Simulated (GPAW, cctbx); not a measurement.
# By hand: from a DFT structure factor to an extinction distance in Zr3NbC4

Zr3NbC4, Pm-3m (no. 221), a = 4.6407 Å, b = 4.6407 Å, c = 4.6407 Å, α = 90.00°, β = 90.00°, γ = 90.00°.

```csv
atom,mult.,x,y,z
Nb1,1,0,0,0
Zr1,3,0,1/2,1/2
C1,3,1/2,0,0
C2,1,1/2,1/2,1/2
```

The cell is our own: ordered rocksalt alloy in the eight-atom cube, 1 of 4 Zr sites given to Nb.

A DFT run (GPAW, PBE, 600 eV, 7×7×7 k-points, Fermi–Dirac width 0.1 eV) gives the static X-ray structure factor of 111 as 112.293 e for the conventional cell; superposed free atoms give 113.865 e. **Problem.** Find the Fourier component V of the crystal potential and the two-beam extinction distance at 300 kV in both cases.

**1. Geometry**

The cell volume is Ω = 99.94 Å³ and d(111) = 2.6793 Å, so g = 1/d = 0.3732 Å⁻¹.

**2. The nuclei**

Electrons feel nuclei as well as electrons, so the nuclear charges are summed with the same phases.

Phase sums Σ exp(2πi h·x), turned so that the total is real and positive: Nb +1.000, Zr +3.000, C -4.000. Then F_Z = 41 × (+1.000) + 40 × (+3.000) + 6 × (-4.000) = 137.00 e. The electron term has the same sign for this reflection.

**3. Mott–Bethe**

Poisson's equation, term by term, gives V = (e/4πε₀)(F_Z − F)/(πΩg²), with e/4πε₀ = 14.3996 V Å.

The prefactor is 14.3996 × 2.6793²/(π × 99.94) = 0.32923 V per electron. Free atoms: (137.00 − 113.865) × 0.32923 = 7.617 V. Crystal: (137.00 − 112.293) × 0.32923 = 8.134 V. F changes by -1.38 % and V by +6.8 %: the same 1.57 e is measured against F_Z − F = 23.1 e in place of F = 113.9 e.

**4. Extinction distance**

In the two-beam case ξ = 1/(λU) with U = 2γm₀eV/h², that is ξ = 150.41 V Å²/(γλV).

At 300 kV, λ = 0.01969 Å and γ = 1.5871. Free atoms: ξ = 632 Å. Crystal: ξ = 592 Å. The thickness fringes go as sin²(πt/ξ), so the two patterns slip by a quarter of a period when t|1/ξ₁ − 1/ξ₀| = 1/4, at t ≈ 233 nm. Thermal motion, absorption and many-beam coupling, left out here, change a real pattern.

**5. Answer**

V(111) is 8.13 V against 7.62 V, and ξ is 592 against 632 Å. Limits: static atoms, two beams.

Measured cost of the runs behind these results (Zr3NbC4), on shared hosts:

| program | run | level | atoms | k-mesh | cutoff | hardware | wall time |
| --- | --- | --- | --- | --- | --- | --- | --- |
| GPAW | relaxation | PBE | 8 | 4×4×4 | 650 eV | 4 MPI ranks of Arm Neoverse N1 | 70 s |
| GPAW | SCF and density | PBE | 8 | 7×7×7 | 600 eV | 4 MPI ranks of Arm Neoverse N1 | 75 s |
| cctbx | structure factors | – | – | – | – | 1 thread of Arm Neoverse N1 | 0.65 s |

Each time is that of one step. Some steps read the files of earlier runs, which need not all be listed here.

[Outputs are excerpts: Python notices, other lines and further rows are left out; steps that failed or that the build refused (PBEsol, TPSS) are not shown.]

[Logs are printed without paths, hosts, clocks, repeated set-up lines and the standing remarks that a program may print on its own settings, such as how far it seeks lower states.]
